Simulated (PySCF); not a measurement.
C₄H₅BO₂, SMILES C=CB1OC=CO1. Atoms are numbered in the order given.

```xyz
12

C     -0.3661     2.6817     0.0000
C      0.5856     1.7390     0.0000
B      0.2423     0.2260     0.0000
O     -1.0417    -0.2996     0.0000
C     -0.8831    -1.6649     0.0000
C      0.4229    -1.9667     0.0000
O      1.1641    -0.8084     0.0000
H     -1.4288     2.4125     0.0000
H     -0.1307     3.7523     0.0000
H      1.6387     2.0452     0.0000
H     -1.7733    -2.2911     0.0000
H      0.9484    -2.9198     0.0000
```

Coordinates come from a ωB97X-D3(BJ)/def2-SVP optimisation. The structure was generated by enumeration, and PubChem lists no compound with its InChIKey, so it may never have been made. Other conformers were not sampled.

Two levels are set side by side: PBE/pcSseg-1 (PySCF) and PBE0/pcSseg-1 (PySCF). GIAO shifts against BF3 (¹¹B), H2O (¹⁷O), TMS (¹H), TMS (¹³C) at the same level; non-relativistic, no solvent, atoms listed together averaged. Differences are taken from unrounded values.

```
quantity                   PBE
-----------------------  -----
δ(¹³C) of C1 (ppm)       146.2
δ(¹³C) of C2 (ppm)       134.3
δ(¹¹B) of B3 (ppm)        15.8
δ(¹³C) of C5, C6 (ppm)   140.7
δ(¹H) of H10 (ppm)        6.67
δ(¹H) of H11, H12 (ppm)   7.33
```

### Question
These are the PBE values. What does PBE0 give? (An estimate is asked for; the answer gives what the named calculation found.)

### Answer

| quantity | PBE0 | PBE minus PBE0 |
|---|---|---|
| δ(¹³C) of C1 (ppm) | 150.1 | -3.9 |
| δ(¹³C) of C2 (ppm) | 135.4 | -1.1 |
| δ(¹¹B) of B3 (ppm) | 16.8 | -1.0 |
| δ(¹³C) of C5, C6 (ppm) | 142.3 | -1.7 |
| δ(¹H) of H10 (ppm) | 6.69 | -0.02 |
| δ(¹H) of H11, H12 (ppm) | 7.39 | -0.06 |

Rough cost on one machine, each run with all the roots and properties that it gave: PBE0 against PBE within a factor of 2.
